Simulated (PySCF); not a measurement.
Gas-phase reaction: 2 AlF2 + F2 → Al2F6

Computed with PySCF and rigid-rotor harmonic-oscillator thermochemistry at 1 bar. Table values come from the NASA 1993 polynomials. After a fit of one offset per element over all species, the range-separated, M06-2X, PBE0/def2-QZVP and CCSD(T)/def2-TZVPP enthalpies, where run, lie to one side of the table for AlF2 (+60 kJ/mol), Al2F6 (+36 kJ/mol): a fault of the table's entry, another state or a shared error of the levels is possible; this was not checked at source. † marks an energy on the PBE0/def2-TZVP geometry and frequencies; other levels use their own. 6-31G* has spherical d functions here. Open shells (unrestricted): AlF2 (multiplicity 2); the rest are closed-shell singlets. B3LYP is the form with VWN-RPA correlation. For this reaction the table lies outside the span of B3LYP, M06-2X, MP2, PBE0, r2SCAN, ωB97M-V, ωB97X-V in their largest bases here; which side is off was not settled. The table's entry may be an old estimate for AlF2, Al2F6 (not checked at source).

BLYP/def2-TZVP† gives ΔH°(298 K) = -1222.4 kJ.

Problem. What does B3LYP/6-31G* give, and where does the table lie?

Solution. B3LYP/6-31G*: -1328.3 kJ. Table: -1244.5 kJ.
